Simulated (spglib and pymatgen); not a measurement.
# Nd$_{3}$Pt$_{4}$ in R-3

Space group R-3, hexagonal axes (No. 148); a = 13.665 Å, b = 13.665 Å, c = 5.802 Å, α = 90.00°, β = 90.00°, γ = 120.00°

```json
[
 {"atom": "Nd", "site": "18f", "symmetry": "1", "x": "0.0428", "y": "0.2089", "z": "0.2399"},
 {"atom": "Pt", "site": "3a", "symmetry": "-3.", "x": "0.0000", "y": "0.0000", "z": "0.0000"},
 {"atom": "Pt", "site": "3b", "symmetry": "-3.", "x": "0.0000", "y": "0.0000", "z": "0.5000"},
 {"atom": "Pt", "site": "18f", "symmetry": "1", "x": "0.3893", "y": "0.1124", "z": "0.0552"}
]
```

Q: Generate every atomic position in the conventional cell.

A: 42 atoms, in fractional coordinates:

```csv
atom,x,y,z
Nd,0.0428,0.2089,0.2399
Nd,0.1244,0.5006,0.9066
Nd,0.1661,0.9572,0.2399
Nd,0.1672,0.7095,0.4268
Nd,0.2089,0.1661,0.7601
Nd,0.2905,0.4578,0.4268
Nd,0.3761,0.8756,0.9066
Nd,0.4578,0.1672,0.5732
Nd,0.4994,0.6239,0.9066
Nd,0.5006,0.3761,0.0934
Nd,0.5422,0.8328,0.4268
Nd,0.6239,0.1244,0.0934
Nd,0.7095,0.5422,0.5732
Nd,0.7911,0.8339,0.2399
Nd,0.8328,0.2905,0.5732
Nd,0.8339,0.0428,0.7601
Nd,0.8756,0.4994,0.0934
Nd,0.9572,0.7911,0.7601
Pt,0.0000,0.0000,0.0000
Pt,0.3333,0.6667,0.6667
Pt,0.6667,0.3333,0.3333
Pt,0.0000,0.0000,0.5000
Pt,0.3333,0.6667,0.1667
Pt,0.6667,0.3333,0.8333
Pt,0.0560,0.4457,0.3885
Pt,0.0564,0.2774,0.7219
Pt,0.1124,0.7231,0.9448
Pt,0.2209,0.9436,0.7219
Pt,0.2769,0.3893,0.9448
Pt,0.2774,0.2209,0.2781
Pt,0.3893,0.1124,0.0552
Pt,0.3898,0.9440,0.3885
Pt,0.4457,0.3898,0.6115
Pt,0.5543,0.6102,0.3885
Pt,0.6102,0.0560,0.6115
Pt,0.6107,0.8876,0.9448
Pt,0.7226,0.7791,0.7219
Pt,0.7231,0.6107,0.0552
Pt,0.7791,0.0564,0.2781
Pt,0.8876,0.2769,0.0552
Pt,0.9436,0.7226,0.2781
Pt,0.9440,0.5543,0.6115
```

The structure is the DFT-relaxed one (GGA, GGA+U or r2SCAN) of Materials Project entry mp-1103688. Worked out with spglib and pymatgen to 0.01 Å.
